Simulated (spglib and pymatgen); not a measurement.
# Pr6Fe13Au in I4/mcm

Space group I4/mcm (No. 140); a = b = 8.0562 Å, c = 23.3239 Å, α = β = γ = 90.00°

```csv
atom,site,symmetry,x,y,z
Pr,8f,4..,0.0000,0.0000,0.1066
Pr,16l,..m,0.3360,0.1640,0.1862
Fe,16k,m..,0.0664,0.2096,0.0000
Fe,16l,..m,0.1135,0.3865,0.0939
Fe,16l,..m,0.3213,0.1787,0.0586
Fe,4d,m.mm,0.0000,0.5000,0.0000
Au,4a,422,0.0000,0.0000,0.2500
```

Describe the stacking of atomic layers parallel to (001) and the surface mesh of an ideal cut.

Surface mesh 8.056 Å × 8.056 Å, angle 90.0°, area 64.90 Å². The stacking repeats (up to a lateral shift) every 11.662 Å. Layers (atoms within 0.1 Å grouped), per mesh:

| layer | height (Å) | atoms | gap to next (Å) |
|---|---|---|---|
| 1 | 0.00 | Pr4 | 1.49 |
| 2 | 1.49 | Au2 | 1.49 |
| 3 | 2.98 | Pr4 | 1.86 |
| 4 | 4.83 | Pr2 | 0.30 |
| 5 | 5.13 | Fe4 | 0.82 |
| 6 | 5.95 | Fe4 | 1.37 |
| 7 | 7.32 | Fe10 | 1.37 |
| 8 | 8.69 | Fe4 | 0.82 |
| 9 | 9.51 | Fe4 | 0.30 |
| 10 | 9.81 | Pr2 | 1.86 |

Coordinates from mp-4585 of the Materials Project (computed, not measured). (spglib and pymatgen; tolerance 0.01 Å.)
